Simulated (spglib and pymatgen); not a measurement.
Space group Pmn2₁ (No. 31); a = 7.307 Å, b = 7.202 Å, c = 10.218 Å, α = β = γ = 90.00°

```csv
atom,site,symmetry,x,y,z
Si,2a,m..,0.0000,0.7482,0.4920
Cu,4b,1,0.3063,0.1585,0.3441
Cu,2a,m..,0.0000,0.2679,0.5349
Cu,2a,m..,0.0000,0.4063,0.9654
Cu,4b,1,0.3123,0.5179,0.2515
Cu,4b,1,0.2854,0.1056,0.6562
Se,4b,1,0.2389,0.2485,0.1125
Se,2a,m..,0.0000,0.7340,0.0141
Se,2a,m..,0.0000,0.2006,0.7682
Se,2a,m..,0.0000,0.4962,0.3610
Se,2a,m..,0.0000,0.0047,0.3608
```

Primitive lattice vectors (Å):
```
 7.3068   0.0000   0.0000
 0.0000   7.2018   0.0000
 0.0000   0.0000  10.2177
```

### Question
Give the reciprocal lattice vectors (with 2π) and the volume of the Brillouin zone.

### Answer
rows in 1/Å:
```
0.8599  0.0000  0.0000
0.0000  0.8725  0.0000
0.0000  0.0000  0.6149
```

Zone volume 0.4613 Å⁻³.

### Question
How many irreducible k-points remain of a Γ-centred 6×6×5 mesh, with time reversal?

### Answer
48 of 180.

The structure is the DFT-relaxed one (GGA, GGA+U or r2SCAN) of Materials Project entry mp-10428. (spglib and pymatgen; tolerance 0.01 Å.)
